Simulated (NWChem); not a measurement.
```csv
,SMILES,formula,geometry optimised at
A,O1[Si](Cl)(F)OC1,CH2ClFO2Si,B3LYP/6-31G* (spherical d)
B,C=CO[SiH2]F,C2H5FOSi,B3LYP/6-31G* (spherical d)
C,C[SiH2]OC#N,C2H5NOSi,B3LYP/6-31G* (spherical d)
D,C1=NCO[SiH2]1,C2H5NOSi,B3LYP/6-31G* (spherical d)
```

Q: Rank by solvation free energy in water, lowest first, as NWChem gives it at B3LYP/6-31G* with SMD on gas-phase geometries. Flexible species stand in one conformer each, which need not be the lowest.

A: D (-4.4 kcal/mol), A (-3.1 kcal/mol), C (-1.1 kcal/mol), B (0.5 kcal/mol)
